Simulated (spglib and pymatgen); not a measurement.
Ti$_{3}$Pd$_{5}$: a form to analyse

Consider the following.

```cif
data_Pd5Ti3
_chemical_formula_sum 'Ti3 Pd5'
_space_group_name_H-M_alt 'P 1'
_space_group_IT_number 1
_cell_length_a 3.27980
_cell_length_b 3.27980
_cell_length_c 11.45501
_cell_angle_alpha 90.000
_cell_angle_beta 90.000
_cell_angle_gamma 90.000
loop_
_space_group_symop_operation_xyz
  'x, y, z'
loop_
_atom_site_label
_atom_site_type_symbol
_atom_site_fract_x
_atom_site_fract_y
_atom_site_fract_z
_atom_site_occupancy
Ti1 Ti 0.50000 0.50000 0.13784 1
Ti2 Ti 0.50000 0.50000 0.86216 1
Ti3 Ti 0.00000 0.00000 0.50000 1
Pd1 Pd 0.00000 0.00000 0.24233 1
Pd2 Pd 0.00000 0.00000 0.75767 1
Pd3 Pd 0.50000 0.50000 0.61961 1
Pd4 Pd 0.50000 0.50000 0.38039 1
Pd5 Pd 0.00000 0.00000 0.00000 1
```

Q: Find the space group, the conventional cell and the occupied Wyckoff positions.

A: Tetragonal, point group 4/mmm, Pearson symbol tP8; the primitive cell holds 8 atoms. Sites, in one of the equivalent choices of origin:

Space group P4/mmm (No. 123); a = 3.280 Å, b = 3.280 Å, c = 11.455 Å, α = 90.00°, β = 90.00°, γ = 90.00°

| atom | site | symmetry | x | y | z |
|---|---|---|---|---|---|
| Ti | 2h | 4mm | 0.5000 | 0.5000 | 0.1378 |
| Ti | 1b | 4/mmm | 0.0000 | 0.0000 | 0.5000 |
| Pd | 2g | 4mm | 0.0000 | 0.0000 | 0.2423 |
| Pd | 2h | 4mm | 0.5000 | 0.5000 | 0.3804 |
| Pd | 1a | 4/mmm | 0.0000 | 0.0000 | 0.0000 |

Coordinates from mp-570199 of the Materials Project (computed, not measured). (spglib and pymatgen; tolerance 0.01 Å.)
